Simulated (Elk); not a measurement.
Elk 10.2.4 runs on several systems. Levels: (1) DFT, PBE, spin-polarised, all-electron FP-LAPW, Elk's shipped species files; (2) DFT, PBE, all-electron FP-LAPW, Elk's shipped species files. Common settings: task = ground state, xctype = 20, maxscl = 100, mixtype = 3 (default), mixsdb = 5 (default), broydpm = [0.4, 0.15] (default), rgkmax = 7 (default), empty states an atom (nempty) = 4 (default), epspot (Hartree) = 1e-06 (default), epsengy (Hartree) = 0.0001 (default).

One run each, counts alone.

```tsv
no.	system	kind	level	spinpol	reducebf	swidth	ngridk	k-points after symmetry	largest matrix size	valence states	layout	self-consistent loops
1	a generated cell (prototype structure at a guessed volume, not a measured phase) of AlFe (space group R-3m), 2 atoms, spin-polarised from a ferromagnetic start	metal, bulk, spin-polarised	(1)	true	0.5	0.004 Hartree	10×10×10	116	122	42	4 threads, 1 BLAS thread	21
2	a generated cell (prototype structure at a guessed volume, not a measured phase) of EuF2 (space group P4_2/mnm) (Eu2F4), 6 atoms, spin-polarised from a ferromagnetic start	compound, bulk, spin-polarised	(1)	true	0.5	0.004 Hartree	4×4×6	24	578	110	4 threads, 1 BLAS thread	22
3	a generated cell (prototype structure at a guessed volume, not a measured phase) of BiAs (space group C2/c), 4 atoms	compound, bulk	(2)	not set	not set	0.001 Hartree	4×4×4	24	414	46	4 threads, 1 BLAS thread	16
4	a generated cell (prototype structure at a guessed volume, not a measured phase) of In2Cu (space group Fd-3m) (In4Cu2), 6 atoms	metal, bulk	(2)	not set	not set	0.004 Hartree	6×6×6	16	499	79	4 threads, 1 BLAS thread	23
5	a generated cell (prototype structure at a guessed volume, not a measured phase) of CrW (space group P1 as run), 2 atoms, spin-polarised from a ferromagnetic start, ending non-magnetic	metal, bulk, spin-polarised	(1)	true	0.5	0.004 Hartree	10×10×10	1000	131	58	4 threads, 1 BLAS thread	42
6	a generated cell (prototype structure at a guessed volume, not a measured phase) of GdAgO2 (space group R-3m), 4 atoms, spin-polarised from a ferromagnetic start	compound, bulk, spin-polarised	(1)	true	0.5	0.004 Hartree	8×8×8	65	307	82	4 threads, 1 BLAS thread	21
7	a generated cell (prototype structure at a guessed volume, not a measured phase) of SiAu2 (space group P1 as run) (Au4Si2), 6 atoms	compound, bulk	(2)	not set	not set	0.001 Hartree	4×4×4	64	464	90	4 threads, 1 BLAS thread	20
8	a generated cell (prototype structure at a guessed volume, not a measured phase) of TlBi (space group P3_221) (Tl3Bi3), 6 atoms	metal, bulk	(2)	not set	not set	0.004 Hartree	6×6×2	20	630	75	4 threads, 1 BLAS thread	16
```

Changes, each made alone in every run:
A. broydpm: [0.4, 0.15] (default) → [0.1, 0.15]

Task: For which of these systems does each change cut the self-consistent loops by over a quarter (and by three or more), and for which does it raise them so?

Result: 
- A helps for no system and costs for 1, 2, 3, 5, 6, 7, 8; within the bar: 4. Ratios by kind (metal, bulk, spin-polarised: 1.6 to 1.7; compound, bulk, spin-polarised: 1.5 to 1.7; compound, bulk: 1.4 to 1.7; metal, bulk: 1.1 to 1.4).

```
no.  before  A (ratio)
---  ------  ---------
1        21   33 (1.6)
2        22   32 (1.5)
3        16   27 (1.7)
4        23   26 (1.1)
5        42   72 (1.7)
6        21   36 (1.7)
7        20   28 (1.4)
8        16   23 (1.4)
```

Pairs with a ratio agree in their result (bars such as 2.0 meV/atom in energy, 0.050 μB in site moment sizes).
